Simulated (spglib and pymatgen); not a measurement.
This cell was written in a non-standard basis with a shifted origin.

```yaml
crystal:
  lattice:
    - [0.00000, 6.00913, 10.57420]
    - [-8.13410, 0.00000, 10.57420]
    - [8.13410, 0.00000, 0.00000]
  atoms:
    - { symbol: H, position: [0.88079, 0.63513, 0.57655] }
    - { symbol: H, position: [0.82787, 0.18805, 0.25745] }
    - { symbol: H, position: [0.32787, 0.18805, 0.12947] }
    - { symbol: H, position: [0.38079, 0.82957, 0.39897] }
    - { symbol: H, position: [0.38079, 0.63513, 0.70453] }
    - { symbol: H, position: [0.10433, 0.82401, 0.27352] }
    - { symbol: H, position: [0.32787, 0.38249, 0.82391] }
    - { symbol: H, position: [0.60433, 0.19361, 0.25492] }
    - { symbol: H, position: [0.10433, 0.19361, 0.14312] }
    - { symbol: H, position: [0.88079, 0.82957, 0.27099] }
    - { symbol: H, position: [0.10433, 0.66701, 0.38371] }
    - { symbol: H, position: [0.10433, 0.35061, 0.56731] }
    - { symbol: H, position: [0.60433, 0.35061, 0.14473] }
    - { symbol: H, position: [0.60433, 0.82401, 0.38532] }
    - { symbol: H, position: [0.60433, 0.66701, 0.96113] }
    - { symbol: H, position: [0.82787, 0.38249, 0.95189] }
    - { symbol: Rb, position: [0.10433, 0.35296, 0.94870] }
    - { symbol: Rb, position: [0.10433, 0.07294, 0.34391] }
    - { symbol: Rb, position: [0.60433, 0.07294, 0.81279] }
    - { symbol: Rb, position: [0.10433, 0.66466, 0.76040] }
    - { symbol: Rb, position: [0.60433, 0.94468, 0.18453] }
    - { symbol: Rb, position: [0.10433, 0.94468, 0.71565] }
    - { symbol: Rb, position: [0.60433, 0.35296, 0.76804] }
    - { symbol: Rb, position: [0.60433, 0.66466, 0.57974] }
    - { symbol: Zn, position: [0.10433, 0.67607, 0.19109] }
    - { symbol: Zn, position: [0.10433, 0.34155, 0.35657] }
    - { symbol: Zn, position: [0.60433, 0.34155, 0.33735] }
    - { symbol: Zn, position: [0.60433, 0.67607, 0.17187] }
```

Determine the space group and list the independent atoms.

Orthorhombic, point group mmm, Pearson symbol oP28; the primitive cell holds 28 atoms. Sites, in one of the equivalent choices of origin:

Space group Pnma (No. 62); a = 8.1341 Å, b = 6.0091 Å, c = 10.5742 Å, α = 90.00°, β = 90.00°, γ = 90.00°

| atom | site | symmetry | x | y | z |
|---|---|---|---|---|---|
| Rb | 4c | .m. | 0.1597 | 0.2500 | 0.5941 |
| Rb | 4c | .m. | 0.4844 | 0.2500 | 0.3141 |
| Zn | 4c | .m. | 0.2404 | 0.2500 | 0.9173 |
| H | 8d | 1 | 0.1860 | 0.5265 | 0.3472 |
| H | 4c | .m. | 0.0387 | 0.2500 | 0.9082 |
| H | 4c | .m. | 0.3059 | 0.2500 | 0.0652 |

The structure is the DFT-relaxed one (GGA, GGA+U or r2SCAN) of Materials Project entry mp-697575. (spglib and pymatgen; tolerance 0.01 Å.)
